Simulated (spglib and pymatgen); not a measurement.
```
MoW3(SeS)4
1.0
    3.24607     0.00000     0.00000
   -1.62303     2.81118     0.00000
    0.00000     0.00000    35.60439
Mo W Se S
1 3 4 4
Direct
  0.00000   0.00000   0.09420
  0.00000   0.00000   0.46980
  0.33333   0.66667   0.28130
  0.33333   0.66667   0.65760
  0.33333   0.66667   0.04700
  0.33333   0.66667   0.42230
  0.33333   0.66667   0.14140
  0.33333   0.66667   0.51730
  0.00000   0.00000   0.32460
  0.00000   0.00000   0.70080
  0.00000   0.00000   0.23810
  0.00000   0.00000   0.61440
```

Compute the reciprocal basis b1, b2, b3 (a_i·b_j = 2π δ_ij).

rows in 1/Å:
```
1.9356  1.1175  0.0000
0.0000  2.2351  0.0000
0.0000  0.0000  0.1765
```

Zone volume 0.7635 Å⁻³.

How many irreducible k-points remain of a Γ-centred 12×12×1 mesh, with time reversal?

19 of 144.

Give a standard band path and its points in this reciprocal basis.

One answer among several that fit: the path of Hinuma et al. (seekpath, lattice type hP2): Γ–M, M–K, K–Γ, Γ–A, A–L, L–H, H–A, L–M, H–K.

```json
[
 {"point": "Γ", "k1": "0.0000", "k2": "0.0000", "k3": "0.0000"},
 {"point": "M", "k1": "0.5000", "k2": "0.0000", "k3": "0.0000"},
 {"point": "K", "k1": "0.3333", "k2": "0.3333", "k3": "0.0000"},
 {"point": "A", "k1": "0.0000", "k2": "0.0000", "k3": "0.5000"},
 {"point": "L", "k1": "0.5000", "k2": "0.0000", "k3": "0.5000"},
 {"point": "H", "k1": "0.3333", "k2": "0.3333", "k3": "0.5000"}
]
```

Structure: Materials Project mp-1030566, relaxed with DFT. (spglib and pymatgen; tolerance 0.01 Å.)
